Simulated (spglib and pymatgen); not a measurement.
Consider the following.

```
CELL_PARAMETERS angstrom
      7.27594     0.00000     0.00000
      0.00000     7.27594     0.00000
      0.00000     0.00000     4.35216
ATOMIC_POSITIONS crystal
  Ce 0.67912 0.17912 0.50000
  Ce 0.32088 0.82088 0.50000
  Ce 0.82088 0.67912 0.50000
  Ce 0.17912 0.32088 0.50000
  Sc 0.00000 0.00000 0.00000
  Sc 0.50000 0.50000 0.00000
  Si 0.11987 0.61987 0.00000
  Si 0.88013 0.38013 0.00000
  Si 0.38013 0.11987 0.00000
  Si 0.61987 0.88013 0.00000
```

Q: Reduce this cell to its standard setting and name the space group.

A: Tetragonal, point group 4/mmm, Pearson symbol tP10; the primitive cell holds 10 atoms. Sites, in one of the equivalent choices of origin:

Space group P4/mbm (No. 127); a = 7.2759 Å, b = 7.2759 Å, c = 4.3522 Å, α = 90.00°, β = 90.00°, γ = 90.00°

| atom | site | symmetry | x | y | z |
|---|---|---|---|---|---|
| Ce | 4h | m.2m | 0.1791 | 0.3209 | 0.5000 |
| Sc | 2a | 4/m.. | 0.0000 | 0.0000 | 0.0000 |
| Si | 4g | m.2m | 0.3801 | 0.1199 | 0.0000 |

The structure is the DFT-relaxed one (GGA, GGA+U or r2SCAN) of Materials Project entry mp-1205723. (spglib and pymatgen; tolerance 0.01 Å.)
